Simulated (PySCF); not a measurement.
Gas-phase reaction: Zn + 2 HF = ZnF2 + H2

Method: PySCF energies plus ideal-gas RRHO corrections (1 bar). † marks an energy on the PBE0/def2-TZVP geometry and frequencies; other levels use their own. CCSD(T) freezes the core. All species are closed-shell singlets. Zn: all electrons, no relativistic terms. CCSD(T) isn't extrapolated to the basis-set limit.

PBE/def2-SVP gives ΔH°(298 K) = -128 kJ.

### Question
What do CCSD(T)/def2-TZVPP†, CCSD(T)/def2-SVP†, ωB97M-V/def2-TZVP† give?

### Answer
CCSD(T)/def2-TZVPP†: -83 kJ; CCSD(T)/def2-SVP†: -97 kJ; ωB97M-V/def2-TZVP†: -103 kJ. For scale, ΔH°(298 K) is -128 kJ at this level, -103 kJ at ωB97M-V/def2-TZVP†, and runs from -262 to -83 kJ over the 19 levels computed († marks an energy on the PBE0/def2-TZVP geometry).
